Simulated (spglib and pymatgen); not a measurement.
The cell below is in an arbitrary setting: basis, origin, orientation and order of atoms are not standard.

```yaml
crystal:
  lattice:
    - [-6.92660, 4.18120, 7.32715]
    - [-6.92660, 0.00000, 0.00000]
    - [6.92660, -4.18120, 0.00000]
  atoms:
    - { symbol: Ga, position: [0.45079, 0.99191, 0.62147] }
    - { symbol: Ga, position: [0.60513, 0.15835, 0.27581] }
    - { symbol: Ga, position: [0.10513, 0.49191, 0.27581] }
    - { symbol: Ga, position: [0.95079, 0.65835, 0.62147] }
    - { symbol: Ni, position: [0.13232, 0.12759, 0.30300] }
    - { symbol: Ni, position: [0.92360, 0.02267, 0.59428] }
    - { symbol: Ni, position: [0.63232, 0.52267, 0.30300] }
    - { symbol: Ni, position: [0.42360, 0.62759, 0.59428] }
    - { symbol: Yb, position: [0.71421, 0.34399, 0.88489] }
    - { symbol: Yb, position: [0.21421, 0.30627, 0.88489] }
    - { symbol: Yb, position: [0.84171, 0.84399, 0.01239] }
    - { symbol: Yb, position: [0.34171, 0.80627, 0.01239] }
```

### Question
What is the symmetry of this crystal? Give space group, standard cell and sites.

### Answer
Orthorhombic, point group mmm, Pearson symbol oP12; the primitive cell holds 12 atoms. Sites, in one of the equivalent choices of origin:

Space group Pnma (No. 62); a = 6.9266 Å, b = 4.1812 Å, c = 7.3271 Å, α = β = γ = 90.00°

```json
[
 {"atom": "Yb", "site": "4c", "symmetry": ".m.", "x": "0.0189", "y": "0.2500", "z": "0.6863"},
 {"atom": "Ga", "site": "4c", "symmetry": ".m.", "x": "0.1668", "y": "0.2500", "z": "0.0772"},
 {"atom": "Ni", "site": "4c", "symmetry": ".m.", "x": "0.3025", "y": "0.2500", "z": "0.3956"}
]
```

The structure is the DFT-relaxed one (GGA, GGA+U or r2SCAN) of Materials Project entry mp-1095431. Analysis: spglib and pymatgen, 0.01 Å.
